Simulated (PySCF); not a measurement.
B(H)(OMe)(NH2) (CH6BNO), SMILES COBN.

Geometry optimised at B3LYP-D3(BJ)/def2-SVP. Other conformers were not sampled.

Computed with TDA-B3LYP/def2-SVPD (PySCF 2.14.0).

Vertical excitations. Isolated molecule, no solvent. State labels are in the subgroup Cs.

Task: Estimate the UV-visible absorptions. (An estimate is asked for; the answer gives what the named calculation found.)

Result: 
```json
[
 {"state": "S1", "symmetry": "A\"", "energy (eV)": "6.71", "λ (nm)": "185", "f": "0.043", "main pairs": "HOMO→LUMO 98 %"},
 {"state": "S2", "symmetry": "A\"", "energy (eV)": "7.66", "λ (nm)": "162", "f": "0.000", "main pairs": "HOMO→LUMO+1 93 %"},
 {"state": "S3", "symmetry": "A'", "energy (eV)": "7.81", "λ (nm)": "159", "f": "0.006", "main pairs": "HOMO−1→LUMO 98 %"},
 {"state": "S4", "symmetry": "A\"", "energy (eV)": "7.88", "λ (nm)": "157", "f": "0.001", "main pairs": "HOMO→LUMO+3 82 %, HOMO−2→LUMO 16 %"},
 {"state": "S5", "symmetry": "A'", "energy (eV)": "8.13", "λ (nm)": "152", "f": "0.130", "main pairs": "HOMO→LUMO+2 90 %"},
 {"state": "S6", "symmetry": "A\"", "energy (eV)": "8.20", "λ (nm)": "151", "f": "0.001", "main pairs": "HOMO−2→LUMO 77 %, HOMO→LUMO+3 16 %"},
 {"state": "S7", "symmetry": "A\"", "energy (eV)": "8.31", "λ (nm)": "149", "f": "0.005", "main pairs": "HOMO−1→LUMO+2 96 %"},
 {"state": "S8", "symmetry": "A\"", "energy (eV)": "8.57", "λ (nm)": "145", "f": "0.000", "main pairs": "HOMO→LUMO+4 89 %"},
 {"state": "S9", "symmetry": "A'", "energy (eV)": "8.75", "λ (nm)": "142", "f": "0.038", "main pairs": "HOMO−1→LUMO+1 78 %"},
 {"state": "S10", "symmetry": "A'", "energy (eV)": "8.86", "λ (nm)": "140", "f": "0.022", "main pairs": "HOMO−3→LUMO 48 %, HOMO−1→LUMO+3 45 %"},
 {"state": "T1", "symmetry": "A\"", "energy (eV)": "6.48", "λ (nm)": "191", "f": "0", "main pairs": "HOMO→LUMO 94 %"},
 {"state": "T2", "symmetry": "A'", "energy (eV)": "6.65", "λ (nm)": "186", "f": "0", "main pairs": "HOMO→LUMO+2 96 %"},
 {"state": "T3", "symmetry": "A\"", "energy (eV)": "7.53", "λ (nm)": "165", "f": "0", "main pairs": "HOMO→LUMO+1 83 %"},
 {"state": "T4", "symmetry": "A\"", "energy (eV)": "7.70", "λ (nm)": "161", "f": "0", "main pairs": "HOMO→LUMO+3 72 %, HOMO−2→LUMO 16 %"}
]
```
Triplets are in the Tamm–Dancoff approximation.
